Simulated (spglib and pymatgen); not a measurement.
## Y2FeSi2 in C2/m

Space group C2/m (No. 12); a = 10.4921 Å, b = 4.1590 Å, c = 10.1593 Å, α = γ = 90.00°, β = 118.72°

```csv
atom,site,symmetry,x,y,z
Y,4i,m,0.0045,0.0000,0.3276
Y,4i,m,0.1901,0.0000,0.1067
Fe,4i,m,0.2778,0.0000,0.6370
Si,4i,m,0.3558,0.0000,0.4386
Si,4i,m,0.4947,0.0000,0.1206
```

Task: Do the factor-group analysis of the Γ-point phonons.

Result: Point group 2/m, 10 atoms in the primitive cell, 30 modes. Γ = 10Ag + 5Bg + 5Au + 10Bu. Acoustic: Au + 2Bu. IR active: 4Au + 8Bu. Raman active: 10Ag + 5Bg. Silent: none. (Labels as in phonopy's character tables, standard setting.)

Task: Which tensor components does the point group allow?

Result: 
- Point group: 2/m
- Centre of inversion: yes
- Chiral (Sohncke) group: no
- Spontaneous polarisation: forbidden
- Dielectric tensor: 4 independent; non-zero ε11, ε22, ε33, ε13
- Piezoelectric tensor: all zero
- Elastic tensor: 13 independent; non-zero C11, C12, C13, C15, C22, C23, C25, C33, C35, C44, C46, C55, C66

(Cartesian frame: b along y, a along x; Voigt indices.)

Structure: Materials Project mp-1205522, relaxed with DFT. Worked out with spglib and pymatgen to 0.01 Å.
